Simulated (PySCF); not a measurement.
Computed shifts of a molecule C₃H₇FOSi, PBE/pcSseg-1 (PySCF), GIAO, gas phase, equivalent atoms averaged, in ppm (number of nuclei): ¹³C: 212.4 (1), 104.2 (1), -5.5 (1). ²⁹Si: -38.4 (1). ¹⁹F: -278.8 (1). ¹H: 11.01 (1), 5.65 (1), 4.70 (1), 4.61 (1), 0.98 (3). References: ¹³C against TMS (σ = 182.0 ppm); ²⁹Si against TMS (σ = 335.4 ppm); ¹⁹F against CFCl3 (σ = 133.6 ppm); ¹⁷O against H2O (σ = 334.3 ppm); ¹H against TMS (σ = 31.49 ppm), references at their B3LYP-D3(BJ)/def2-TZVP geometries, non-relativistic. The structure is a stationary point at PBE-D3(BJ)/def2-SVP. The values are those of a single conformer.

**Question.** Identify the compound among the candidates.
(A) F[SiH2][C@@H]1CCO1
(B) C[SiH2][C@@H](F)C=O
(C) C=C(OC)[SiH2]F
(D) C=C(F)[Si@@H](C)O

**Answer.** B, C[SiH2][C@@H](F)C=O
